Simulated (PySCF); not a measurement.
Gas-phase reaction: SiCl₃OH + Si₂H₅ + 5 O → 3 SiHCl + 3 HO₂

Computed with PySCF and rigid-rotor harmonic-oscillator thermochemistry at 1 bar. † marks an energy on the PBE0/def2-TZVP geometry and frequencies. CCSD(T) freezes the core. Open shells (unrestricted): Si₂H₅ (multiplicity 2), O (multiplicity 3), HO₂ (multiplicity 2); the rest are closed-shell singlets. Spin-orbit splitting is ignored; it lowers the true energy and changes the entropy of O. B3LYP is the form with VWN-RPA correlation. SiCl₃OH, Si₂H₅, SiHCl: computed as isolated molecules; such fragments, hydroxides, amides, oligomers or adducts are transient or little studied in the gas. CCSD(T) isn't extrapolated to the basis-set limit.

| level | ΔH°(298 K), kJ |
|---|---|
| B3LYP/def2-TZVP† | ___ |
| CCSD(T)/def2-SVP† | ___ |
| CCSD(T)/def2-TZVPP† | -351 |
| HF/def2-TZVP† | 519 |
| M06-2X/def2-TZVP† | -438 |

Some entries are withheld; supply them.


- B3LYP/def2-TZVP†, ΔH°(298 K), kJ: -501
- CCSD(T)/def2-SVP†, ΔH°(298 K), kJ: -288
